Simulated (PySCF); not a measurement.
Gas-phase reaction: 2 GaOH = 2 GaH + O2

Computed with PySCF and rigid-rotor harmonic-oscillator thermochemistry at 1 bar. † marks an energy on the PBE0/def2-TZVP geometry and frequencies; other levels use their own. MP2 and CCSD(T) freeze the core. 6-31G* has spherical d functions here. Open shells (unrestricted): O2 (multiplicity 3); the rest are closed-shell singlets. Ga: all electrons, no relativistic terms. GaOH, GaH: computed as isolated molecules; such fragments, hydroxides, amides, oligomers or adducts are transient or little studied in the gas. MP2 isn't extrapolated to the basis-set limit. CCSD(T) isn't extrapolated to the basis-set limit.

```json
[
 {"level": "BLYP/def2-TZVP†", "ΔH°(298 K), kJ": "666"},
 {"level": "CCSD(T)/def2-SVP†", "ΔH°(298 K), kJ": "659"},
 {"level": "CCSD(T)/def2-TZVPP†", "ΔH°(298 K), kJ": "…"},
 {"level": "HF/6-31G*", "ΔH°(298 K), kJ": "…"},
 {"level": "M06-2X/def2-TZVP†", "ΔH°(298 K), kJ": "726"},
 {"level": "MP2/def2-SVP†", "ΔH°(298 K), kJ": "697"},
 {"level": "PBE/def2-TZVP†", "ΔH°(298 K), kJ": "…"},
 {"level": "PBE0/def2-TZVP", "ΔH°(298 K), kJ": "679"},
 {"level": "r2SCAN/def2-TZVP†", "ΔH°(298 K), kJ": "690"},
 {"level": "LDA/def2-TZVP†", "ΔH°(298 K), kJ": "…"},
 {"level": "ωB97M-V/def2-TZVP†", "ΔH°(298 K), kJ": "703"}
]
```

### Question
Fill in the missing entries.

### Answer

- CCSD(T)/def2-TZVPP†, ΔH°(298 K), kJ: 713
- HF/6-31G*, ΔH°(298 K), kJ: 559
- PBE/def2-TZVP†, ΔH°(298 K), kJ: 674
- LDA/def2-TZVP†, ΔH°(298 K), kJ: 751
